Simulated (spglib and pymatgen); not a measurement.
Here is the system:

```xyz
27
Lattice="-5.9377 5.9377 5.9377 5.9377 -5.9377 5.9377 5.9377 5.9377 -5.9377" Properties=species:S:1:pos:R:3 pbc="T T T"
Tl     1.7439     5.9377     1.7439
Tl     4.1938     0.0000     4.1938
Tl     5.9377     1.7439     1.7439
Tl     0.0000     4.1938     4.1938
Tl    -1.7439     5.9377     1.7439
Tl     1.7439     5.9377    -1.7439
Tl     5.9377    -1.7439     1.7439
Tl     5.9377     1.7439    -1.7439
Tl     1.7439     1.7439     5.9377
Tl     4.1938     4.1938     0.0000
Tl     1.7439    -1.7439     5.9377
Tl    -1.7439     1.7439     5.9377
Tl     3.9219     3.9219    -3.9219
Tl     2.0157     2.0157    -2.0157
Tl     2.0157    -2.0157     2.0157
Tl     3.9219    -3.9219     3.9219
Tl     2.0157     2.0157     2.0157
Tl     3.9219     3.9219     3.9219
Tl    -2.0157     2.0157     2.0157
Tl    -3.9219     3.9219     3.9219
Tl     0.0000     0.0000     0.0000
Sb     0.0000     8.2802     0.0000
Sb     0.0000     3.5951     0.0000
Sb     3.5951     0.0000     0.0000
Sb     8.2802     0.0000     0.0000
Sb     0.0000     0.0000     8.2802
Sb     0.0000     0.0000     3.5951
```

Task: Find the space group, the conventional cell and the occupied Wyckoff positions.

Result: Cubic, point group m-3m, Pearson symbol cI54; the primitive cell holds 27 atoms. Sites, in one of the equivalent choices of origin:

Space group Im-3m (No. 229); a = b = c = 11.8753 Å, α = β = γ = 90.00°

```csv
atom,site,symmetry,x,y,z
Tl,24h,m.m2,0.0000,0.3532,0.3532
Tl,16f,.3m,0.1697,0.1697,0.1697
Tl,2a,m-3m,0.0000,0.0000,0.0000
Sb,12e,4m.m,0.0000,0.0000,0.3027
```

The structure is the DFT-relaxed one (GGA, GGA+U or r2SCAN) of Materials Project entry mp-621624. By spglib and pymatgen, symprec 0.01 Å.
